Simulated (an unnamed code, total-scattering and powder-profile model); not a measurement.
## What differs between two samples of Na4ScBe?

Space group P-6m2 (no. 187), a = 5.7967 Å, c = 5.3249 Å.

```
site  atom       x       y    z
  1a    Sc       0       0    0
  3k    Na  0.4936  0.9873  1/2
  1e    Na     2/3     1/3    0
  1c    Be     1/3     2/3    0
```

The structure is made up (other elements in a known structure type) and was relaxed with DFT (PBE) in that symmetry; it need not be stable.

Simulated profile: kinematic lines, pseudo-Voigt shape with a Gaussian part from the instrument and a Lorentzian part 0.9λ/(D cos θ) + 4ε tan θ from the sample; no absorption or asymmetry.

Set-up: Cu Kα1 X-rays, λ = 1.5406 Å; 5° to 60° in steps of 0.01°; instrument width H² = U tan²θ + V tan θ + W with U = 0.00584, V = -0.00393, W = 0.00423 deg²; strongest peak 30000 counts, Poisson noise, background 1 % of it at low angle.

Reference scan (large, strain-free, randomly oriented crystallites), peaks as picked:

| 2θ (°) | height | FWHM (°) |
| --- | --- | --- |
| 17.651 | 4.3 | 0.063 |
| 24.348 | 91.4 | 0.061 |
| 30.826 | 19.4 | 0.062 |
| 33.634 | 42.4 | 0.062 |
| 35.226 | 100.0 | 0.061 |
| 35.743 | 51.9 | 0.061 |
| 38.235 | 1.3 | 0.067 |
| 39.665 | 15.3 | 0.062 |
| 46.266 | 10.9 | 0.063 |
| 47.902 | 2.2 | 0.063 |
| 49.892 | 35.1 | 0.062 |
| 51.058 | 18.1 | 0.061 |
| 54.815 | 10.7 | 0.063 |
| 57.701 | 19.5 | 0.064 |
| 59.803 | 2.1 | 0.062 |

Second sample, same set-up:

```
2θ (°)  height  FWHM (°)
17.464     4.1     0.066
24.161    91.3     0.061
30.641    20.0     0.061
33.452    42.8     0.061
35.044   100.0     0.061
35.561    52.8     0.060
38.051     1.4     0.060
39.485    15.3     0.062
46.090    11.0     0.061
47.730     2.3     0.062
49.719    35.6     0.062
50.887    17.8     0.062
54.645    11.0     0.062
57.533    19.8     0.063
59.638     2.0     0.063
```

Picked widths are read at half the prominence, so those of peaks with close neighbours or at the end of the range are artefacts.

**Question.** What is different about the second sample, and by how much?

Widths and heights agree; positions don't:

| hkl | 2θ ref (°) | shift (°) | shift / cos θ |
| --- | --- | --- | --- |
| 100 | 17.651 | -0.188 | -0.190 |
| 101 | 24.348 | -0.187 | -0.191 |
| 110 | 30.826 | -0.184 | -0.191 |
| 002 | 33.634 | -0.183 | -0.191 |
| 111 | 35.226 | -0.182 | -0.191 |
| 200 | 35.743 | -0.182 | -0.191 |
| 201 | 39.665 | -0.180 | -0.191 |
| 112 | 46.266 | -0.175 | -0.191 |
| 210 | 47.902 | -0.173 | -0.189 |
| 202 | 49.892 | -0.173 | -0.191 |
| 211 | 51.058 | -0.171 | -0.190 |
| 301 | 57.701 | -0.167 | -0.191 |
| 212 | 59.803 | -0.166 | -0.191 |

A zero error is the same at all angles, a displaced sample goes as −2s cos θ/R and a changed cell grows as tan θ.

The simulation used sample displaced by +0.4 mm (radius 240 mm).

The run (unnamed code, cell relaxation, PBE, Na4ScBe, 6 atoms, k-mesh 5×5×6, cutoff 420 eV) took 19 s on 4 threads of Arm Neoverse V2, shared host.

[Logs are printed without paths, hosts, clocks, repeated set-up lines and the standing remarks that a program may print on its own settings, such as how far it seeks lower states.]

[A formula made up here can match a known compound.]
